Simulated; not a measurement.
Input:

Input for the program:
```yaml
crystal:
  periodic: [false, false, false]
  atoms:
    - {symbol: Si, position_ang: [-1.11901069, -0.04750301, -0.00875734]}
    - {symbol: Si, position_ang: [1.11901069, 0.04750301, 0.00875734]}
    - {symbol: H, position_ang: [-1.90581673, 1.18910976, -0.10200097]}
    - {symbol: H, position_ang: [-1.79955138, -1.34640597, 0.07300289]}
    - {symbol: H, position_ang: [1.90581673, -1.18910976, 0.10200097]}
    - {symbol: H, position_ang: [1.79955138, 1.34640597, -0.07300289]}
basis:
  gaussian:
    orbitals: 6-31G*
total_charge: 1
magnetization: {spin_polarized: true, initial_magnetization: 1}
correlation: {method: ccsd_t, electrons: outside_noble_gas}
```

Q: Which total energy does the run end on?

A: -580.00349 Eh (CCSD(T)/6-31G*).
